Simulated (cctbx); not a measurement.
# A disordered crystal of nominal Zn3S2Cl2

Cell a = 8.2400 Å, b = 8.2400 Å, c = 8.2400 Å, α = 90.00°, β = 90.00°, γ = 90.00°; space group I2_13 (no. 199); nominal formula Zn3S2Cl2.

The data are simulated with cctbx, not measured: Ga Kα, λ = 1.3414 Å, to d = 0.83 Å, 70 % of the full sphere, strongest reflection 70000 counts, noise from counting, a 2 % proportional error and a noise floor of 4 counts (s.d.); no absorption, and some extinction, which the refinements don't model.

With every site full:

```text
Rint 0.018, 179 unique reflections to 0.83 A
cycle     R1     wR2    GooF  max shift (A)
   1  0.0710  0.1637  15.604   0.00119
   2  0.0166  0.0459   4.370   0.00000
final R1 0.0166 wR2 0.0459 GooF 4.370  parameters 11  data/parameter 16.3
atom        x        y        z      Ueq    occ   su(xyz)  su(Uiso or U11)
Zn1    0.00000  0.75000  0.19160   0.0103  1.000  0.00009  0.0004
Cl1    0.49167  0.00833  0.99167   0.0171  1.000  0.00011  0.0004
S1     0.72808  0.77192  0.22808   0.0102  1.000  0.00010  0.0003
difference map: max 0.20 min -1.16 rms 0.16
Q1    0.0104  0.4197  0.1359   24    0.21  1.22 A from Cl1
Q2    0.1075  0.1275  0.6966   24    0.20  1.33 A from Zn1
Q3    0.1248  0.1182  0.3109   24    0.20  1.50 A from Zn1
Q4    0.0000  0.2500  0.3577   12    0.19  0.41 A from Zn1
Q5    0.0779  0.4221  0.5779    8    0.19  1.23 A from Cl1
Q6    0.1007  0.3212  0.8790   24    0.18  1.59 A from Zn1
```

With the occupancies of the suspect sites free, each still typed as its main element:

```text
Rint 0.018, 179 unique reflections to 0.83 A
cycle     R1     wR2    GooF  max shift (A)
   1  0.0376  0.1051  10.047   0.00082
   4  0.0072  0.0165   1.578   0.00001
final R1 0.0072 wR2 0.0165 GooF 1.577  parameters 12  data/parameter 14.9
atom        x        y        z      Ueq    occ   su(xyz)  su(Uiso or U11)
Zn1    0.00000  0.75000  0.19148   0.0109  1.000  0.00003  0.0002
Cl1    0.49175  0.00825  0.99175   0.0116  0.895  0.00004  0.0002
S1     0.72800  0.77200  0.22800   0.0110  1.000  0.00004  0.0001
su of occupancy Cl1: 0.003
difference map: max 0.18 min -0.32 rms 0.09
Q1    0.0077  0.1201  0.1459   24    0.19  1.46 A from Cl1
Q2    0.9945  0.1103  0.8434   24    0.16  1.60 A from Cl1
Q3    0.1343  0.1364  0.2651   24    0.15  1.49 A from Zn1
Q4    0.1256  0.1347  0.6983   24    0.15  1.31 A from Zn1
Q5    0.1572  0.3428  0.6572    8    0.15  1.01 A from S1
Q6    0.0817  0.4183  0.5817    8    0.13  1.28 A from Cl1
```

**Question.** What is the disorder?

X-rays count electrons. Cl1 refines to 0.895(0.003), or 15.2 electrons; the site truly holds 0.9 Cl, 15.3 electrons, which is 0.900 of Cl. A value under 1 can't tell vacancies from a lighter guest, and one over 1 needs a heavier guest; chemistry or a second radiation must settle which. Occupancy correlates with U and the scale, so the match is approximate.

Freeing them takes R1 from 0.0166 to 0.0072 and GooF from 4.37 to 1.58.

This is a model crystal, built by substitution and not relaxed, with assumed displacement parameters.

Wall times of the underlying runs (cctbx, Zn3S2Cl2), all on 1 thread of Arm Neoverse N1, shared host:

| run | wall time |
| --- | --- |
| refinement (altered settings) | 0.73 s |
| refinement | 1.1 s |

[Middle refinement cycles are left out of these outputs.]

[Logs are printed without paths, hosts, clocks, repeated set-up lines and the standing remarks that a program may print on its own settings, such as how far it seeks lower states.]
